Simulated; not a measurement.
The gradient vanishes at this geometry of [Si(Me)3(OH)]+.

```xyz
15

C     -0.2120     1.3067    -1.2638
Si    -0.4095     0.1236     0.1398
C     -0.9219    -1.6262    -0.1323
C      1.7157    -0.1910     0.7688
O     -0.9973     0.6920     1.5295
H      0.3714     0.8680    -2.0752
H      0.2492     2.2480    -0.9615
H     -1.2142     1.5281    -1.6504
H     -0.8825    -2.2072     0.7893
H     -0.3222    -2.1123    -0.9025
H     -1.9644    -1.5997    -0.4728
H      2.0869    -0.6714    -0.1316
H      2.0175     0.8363     0.9447
H      1.5564    -0.8154     1.6415
H     -1.0732     1.6210     1.7768
```
Charge +1, spin multiplicity 2.

A frequency calculation with B3LYP (VWN5)/def2-TZVP, unrestricted follows. What does it show?

Minimum. Modes (cm⁻¹): 102, 137, 142, 144, 151, 217 (the lowest ones). No other multiplicity that converged ends lower. At this point <S²> = 0.75.
